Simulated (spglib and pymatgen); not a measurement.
# TlGaCl4: a form to analyse

```
CELL_PARAMETERS angstrom
     10.72040     0.00000     0.00000
      0.00000     7.06277     0.00000
      0.00000     0.00000     9.44867
ATOMIC_POSITIONS crystal
  Tl 0.19541 0.75000 0.28990
  Tl 0.80459 0.25000 0.71010
  Tl 0.30459 0.25000 0.78990
  Tl 0.69541 0.75000 0.21010
  Ga 0.06210 0.75000 0.81387
  Ga 0.93790 0.25000 0.18613
  Ga 0.43790 0.25000 0.31387
  Ga 0.56210 0.75000 0.68613
  Cl 0.06622 0.99967 0.67656
  Cl 0.93378 0.00033 0.32344
  Cl 0.43378 0.00033 0.17656
  Cl 0.56622 0.99967 0.82344
  Cl 0.56622 0.50033 0.82344
  Cl 0.43378 0.49967 0.17656
  Cl 0.93378 0.49967 0.32344
  Cl 0.06622 0.50033 0.67656
  Cl 0.10843 0.25000 0.06149
  Cl 0.89157 0.75000 0.93851
  Cl 0.39157 0.75000 0.56149
  Cl 0.60843 0.25000 0.43851
  Cl 0.23111 0.75000 0.94257
  Cl 0.76889 0.25000 0.05743
  Cl 0.26889 0.25000 0.44257
  Cl 0.73111 0.75000 0.55743
```

Problem. Give the reciprocal lattice vectors (with 2π) and the volume of the Brillouin zone.

Solution. rows in 1/Å:
```
0.5861  0.0000  0.0000
0.0000  0.8896  0.0000
0.0000  0.0000  0.6650
```

Zone volume 0.3467 Å⁻³.

Problem. How many irreducible k-points remain of a Γ-centred 4×6×4 mesh, with time reversal?

Solution. 36 of 96.

The structure is the DFT-relaxed one (GGA, GGA+U or r2SCAN) of Materials Project entry mp-570609. Worked out with spglib and pymatgen to 0.01 Å.
